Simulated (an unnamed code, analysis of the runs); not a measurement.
# pyrazine, between Cu atomic chains

Wanted: the relaxed junction, T(E), conductance and thermopower.

Calculated with the unnamed code; DFT PBE, plane waves, PAW; relaxation of a junction, electrodes held but for their tips, in the first sound run; inputs show where later runs differ.

**1. Set-up**

The cell holds 22 atoms: 12 Cu, 2 N, 4 C and 4 H. Cell: a = 10.630 Å, b = 7.000 Å, c = 32.480 Å, α = 90.0°, β = 90.0°, γ = 90.0°. Electrodes: Cu atomic chain; the apex atoms were set 7.180 Å apart; the free molecule is c1cnccn1. Regions: lower lead, 6 atoms (6 Cu); bridge, 10 atoms (2 N, 4 C and 4 H); upper lead, 6 atoms (6 Cu). Vacuum lies along a and b. The structure is stacked along c, and the current runs across the ab planes.

**2. Relaxing the junction**

The bridge and the electrodes' tips relax, while 8 atoms stay at the lead's spacing, so that the ends still repeat as a lead. A lower cutoff serves here, since only the geometry is wanted.

Input file input.yaml:

```yaml
crystal:
  lattice:
    - [10.63, 0.0, 0.0]
    - [0.0, 7.0, 0.0]
    - [0.0, 0.0, 32.4798495923]
  atoms:
    - { symbol: Cu, position: [0.50000002, 0.499983729, 0.0] }
    - { symbol: Cu, position: [0.50000002, 0.499983729, 0.070813136] }
    - { symbol: Cu, position: [0.50000002, 0.499983729, 0.141626272] }
    - { symbol: Cu, position: [0.50000002, 0.499983729, 0.212439407] }
    - { symbol: Cu, position: [0.50000002, 0.499983729, 0.283252543] }
    - { symbol: Cu, position: [0.50000002, 0.499983729, 0.354065679] }
    - { symbol: "N", position: [0.500000015, 0.499998229, 0.420940989] }
    - { symbol: C, position: [0.392576879, 0.500002955, 0.443269404] }
    - { symbol: C, position: [0.392577013, 0.500002771, 0.485917453] }
    - { symbol: "N", position: [0.50000009, 0.499998595, 0.508245876] }
    - { symbol: C, position: [0.607423234, 0.500004345, 0.485917473] }
    - { symbol: C, position: [0.607423141, 0.500003186, 0.443269404] }
    - { symbol: H, position: [0.305669169, 0.500016271, 0.425819215] }
    - { symbol: H, position: [0.305669327, 0.500015394, 0.503367481] }
    - { symbol: H, position: [0.694330504, 0.500015904, 0.503367808] }
    - { symbol: H, position: [0.694330831, 0.500014764, 0.425819315] }
    - { symbol: Cu, position: [0.50000002, 0.499983729, 0.575121185] }
    - { symbol: Cu, position: [0.50000002, 0.499983729, 0.645934321] }
    - { symbol: Cu, position: [0.50000002, 0.499983729, 0.716747457] }
    - { symbol: Cu, position: [0.50000002, 0.499983729, 0.787560593] }
    - { symbol: Cu, position: [0.50000002, 0.499983729, 0.858373728] }
    - { symbol: Cu, position: [0.50000002, 0.499983729, 0.929186864] }
kpoints:
  mp_grid: { grid: [1, 1, 1] }
scf:
  occupations: { method: fermi_dirac, width: 0.1 }
hamiltonian:
  xc: pbe
relax:
  constraints: [{ sites: [0, 1, 2, 3, 18, 19, 20, 21] }]
  f_tol: 0.07
  max_steps: 30
basis:
  ecutwfc: "340 eV"
```

Started as:

```
$ dft run input.yaml --threads 8 --pin off --max-ram 16384MiB --backend cpu --events-out ev --progress --plain --runs-dir out
```

The runs that follow: transmission between the leads, functional PBE; landauer integrals; transmission between the leads; conductance and thermopower from T(E); A repeat with changed settings: output.transmission.temperature = 900.0; the molecule alone.

In doubt: warnings of the run leave room for a lower electronic state (unnamed code), so energies may not be the lowest and differences between runs may mislead.

What does the calculation give for the conductance, PBE; and conductance, PBEsol?

The junction conducts 0.00225 G₀ at 300 K; the nearest peak of T(E) above 0.3 on either side, where the window holds one (others may lie past its ends), lies 1.51 eV below the Fermi level. A plain interpolation of the computed T(E) gives 0.00231 G₀ for that run; the program's 0.00225 G₀ comes from its own average, which also places band edges between the computed energies. The thermopower is positive: weighted over the thermal window, the transmission is larger below the Fermi level than above it; between chains, a band edge of the lead can set that sign as well as the molecule's levels.

```
HOMO-LUMO gap of the free, neutral molecule : 3.24 eV
conductance, PBE                            : 0.00225 G₀ (one error term of 92 %, so a rough value at best)
thermopower, PBE                            : 45.5 μV/K (rough, as the conductance is)
conductance, PBEsol                         : 0.00207 G₀ (one error term of 104 %, so a rough value at best)
thermopower, PBEsol                         : 52.3 μV/K (rough, as the conductance is)
```

A plain interpolation of the computed T(E) gives 0.00213 G₀ for that run; the program's 0.00207 G₀ comes from its own average, which also places band edges between the computed energies. Semilocal functionals put a molecule's frontier levels too near the Fermi level, so conductances off resonance usually come out too high. Atomic chains are idealised electrodes: their few narrow bands shape T(E) and they screen less than a metal face. Transport is coherent and elastic here: the atoms are frozen, so scattering by vibrations plays no part. One term of the program's error estimate for a conductance, of a junction or of the perfect wire, reaches 469 % in this session.

Measured cost of this study's runs, whether or not they are used above (unnamed code), all on 8 threads of Intel Xeon Platinum 8488C (Sapphire Rapids), shared host:

| run | level | formula | atoms | k-mesh | cutoff | wall time |
| --- | --- | --- | --- | --- | --- | --- |
| relaxation of atoms | PBE | H2C2N | 10 | 1×1×1 | 420 eV | 3.1 s |
| relaxation of atoms | PBE | Cu6H2C2N | 22 | 1×1×1 | 340 eV | 15 s |
| SCF, transmission and DOS | PBE | Cu6H2C2N | 22 | 1×1×3 | 420 eV | 49 s |
| SCF, transmission and DOS | PBEsol | Cu6H2C2N | 22 | 1×1×3 | 420 eV | 49 s |
| SCF, transmission and DOS (altered settings) | PBE | Cu6H2C2N | 22 | 1×1×3 | 420 eV | 51 s |

[Logs are printed without paths, hosts, clocks, repeated set-up lines and the standing remarks that a program may print on its own settings, such as how far it seeks lower states.]

[Hosts, paths, dates, database ids (printed as entryN), source tags and the programs' standing remarks are cut or masked in the printed files.]
